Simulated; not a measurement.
Input (B3LYP-D3(BJ)/def2-TZVP):

Input for the program:
```yaml
crystal:
  periodic: [false, false, false]
  atoms:
    - {symbol: C, position_ang: [-1.32487098, 0.24083930, -0.04061388]}
    - {symbol: Si, position_ang: [0.38974526, 0.09437506, 0.02132003]}
    - {symbol: H, position_ang: [-1.87454339, -0.73740683, -0.03488047]}
    - {symbol: H, position_ang: [1.55926724, -0.90628202, 0.08542520]}
    - {symbol: H, position_ang: [1.20230375, 1.38197257, 0.01733420]}
basis:
  gaussian:
    orbitals: def2-TZVP
hamiltonian:
  xc: b3lyp
  dispersion: d3bj
total_charge: -1
relax: {f_tol: 0.002, max_steps: 150}
```

End of the output:

```
573 factors; their error is unknown
mean field: 0.19 GiB planned
mean field evaluation 32: about -8962.0828 eV, gradient 1.0e0 eV
mean field -8962.10952047 eV, -329.3514501411 hartree, gradient 1.3e-5 eV, S^2 0.000000; 0 other end points of the search recorded, 0 dependent functions left out
the calculation of the forces begins
reference -8962.10973129 eV, -329.3514578886 hartree; 12, 12 occupied and 74, 74 virtual orbitals, 573 factors
relax step   4: F+E_penalty+E_count = -8962.24193135 eV  Δ(F+E_penalty+E_count) = +5.435e-4 eV  max|allowed force component| = 6.869e-2 eV/Å  Δτ_max = 0.0182 Å  (31 SCF iters, rejected (line search))
these checks for a lower state are left out or cut short: starts, cluster_reference, orbital_swaps, neighbouring_geometries, increment
integrals: 0.02 GiB planned
573 factors; their error is unknown
mean field: 0.19 GiB planned
mean field -8962.11053743 eV, -329.3514875137 hartree, gradient 1.1e-5 eV, S^2 0.000000; 0 other end points of the search recorded, 0 dependent functions left out
the calculation of the forces begins
reference -8962.11074815 eV, -329.3514952578 hartree; 12, 12 occupied and 74, 74 virtual orbitals, 573 factors
relax step   5: F+E_penalty+E_count = -8962.24293960 eV  Δ(F+E_penalty+E_count) = -4.648e-4 eV  max|allowed force component| = 3.641e-2 eV/Å  Δτ_max = 0.0091 Å  (32 SCF iters, accepted)
these checks for a lower state are left out or cut short: starts, cluster_reference, orbital_swaps, neighbouring_geometries, increment
integrals: 0.02 GiB planned
573 factors; their error is unknown
mean field: 0.19 GiB planned
mean field -8962.11060935 eV, -329.3514901570 hartree, gradient 1.1e-5 eV, S^2 0.000000; 0 other end points of the search recorded, 0 dependent functions left out
the calculation of the forces begins
reference -8962.11081975 eV, -329.3514978888 hartree; 12, 12 occupied and 74, 74 virtual orbitals, 573 factors
relax step   6: F+E_penalty+E_count = -8962.24305841 eV  Δ(F+E_penalty+E_count) = -1.188e-4 eV  max|allowed force component| = 3.378e-3 eV/Å  Δτ_max = 0.0077 Å  (32 SCF iters, accepted)
these checks for a lower state are left out or cut short: starts, cluster_reference, orbital_swaps, neighbouring_geometries, increment
integrals: 0.02 GiB planned
573 factors; their error is unknown
mean field: 0.19 GiB planned
mean field -8962.11060619 eV, -329.3514900408 hartree, gradient 1.1e-5 eV, S^2 0.000000; 0 other end points of the search recorded, 0 dependent functions left out
the calculation of the forces begins
reference -8962.11081656 eV, -329.3514977718 hartree; 12, 12 occupied and 74, 74 virtual orbitals, 573 factors
relax step   7: F+E_penalty+E_count = -8962.24305941 eV  Δ(F+E_penalty+E_count) = -1.006e-6 eV  max|allowed force component| = 2.669e-4 eV/Å  Δτ_max = 0.0007 Å  (21 SCF iters, accepted)
integrals: 0.02 GiB planned
573 factors; their error is unknown
mean field: 0.19 GiB planned
mean field evaluation 64: about -8962.0502 eV, gradient 3.0e0 eV
mean field -8962.11060619 eV, -329.3514900408 hartree, gradient 1.1e-5 eV, S^2 0.000000; 1 other end points of the search recorded, 0 dependent functions left out
the calculation of the forces begins
reference -8962.11081656 eV, -329.3514977718 hartree; 12, 12 occupied and 74, 74 virtual orbitals, 573 factors
Total energy: -8962.24326978 eV, -329.3563653379 hartree
Atom 0 at    -1.313893     0.226683    -0.039751 Å, force     0.000089    -0.000015     0.000011 eV/Å
Atom 1 at     0.399854     0.156739     0.020125 Å, force    -0.000267     0.000067    -0.000045 eV/Å
Atom 2 at    -1.786407    -0.769854    -0.031243 Å, force     0.000167     0.000078     0.000007 eV/Å
Atom 3 at     1.440370    -0.955337     0.082788 Å, force     0.000057    -0.000083     0.000015 eV/Å
Atom 4 at     1.211978     1.415267     0.016666 Å, force    -0.000046    -0.000048     0.000012 eV/Å
Dipole moment:     0.545264    -0.249528     0.024645 e Å
```

It need not be the lowest isomer of its formula. Whether it binds its extra electron was not tested at this geometry.
